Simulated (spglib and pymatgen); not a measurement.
## B$_{4}$Rh$_{5}$ in P6₃/mmc

```cif
data_B8Rh10
_chemical_formula_sum 'B8 Rh10'
_space_group_name_H-M_alt 'P63/mmc'
_space_group_IT_number 194
_space_group_name_Hall '-P 6c 2c'
_cell_length_a 3.32321
_cell_length_b 3.32321
_cell_length_c 20.29893
_cell_angle_alpha 90.000
_cell_angle_beta 90.000
_cell_angle_gamma 120.000
loop_
_atom_site_label
_atom_site_type_symbol
_atom_site_symmetry_multiplicity
_atom_site_Wyckoff_symbol
_atom_site_fract_x
_atom_site_fract_y
_atom_site_fract_z
_atom_site_occupancy
B1 B 4 f 0.66667 0.33333 0.08595 1
B2 B 4 f 0.66667 0.33333 0.19634 1
Rh1 Rh 4 e 0.00000 0.00000 0.14757 1
Rh2 Rh 4 f 0.33333 0.66667 0.04739 1
Rh3 Rh 2 c 0.33333 0.66667 0.25000 1
```

Task: Do the factor-group analysis of the Γ-point phonons.

Result: Point group 6/mmm, 18 atoms in the primitive cell, 54 modes. Γ = 4A1g + 5B1g + 4E1g + 5E2g + 5A2u + 4B2u + 5E1u + 4E2u. Acoustic: A2u + E1u. IR active: 4A2u + 4E1u. Raman active: 4A1g + 4E1g + 5E2g. Silent: 5B1g + 4B2u + 4E2u. (Labels as in phonopy's character tables, standard setting.)

The structure is the DFT-relaxed one (GGA, GGA+U or r2SCAN) of Materials Project entry mp-567926. By spglib and pymatgen, symprec 0.01 Å.
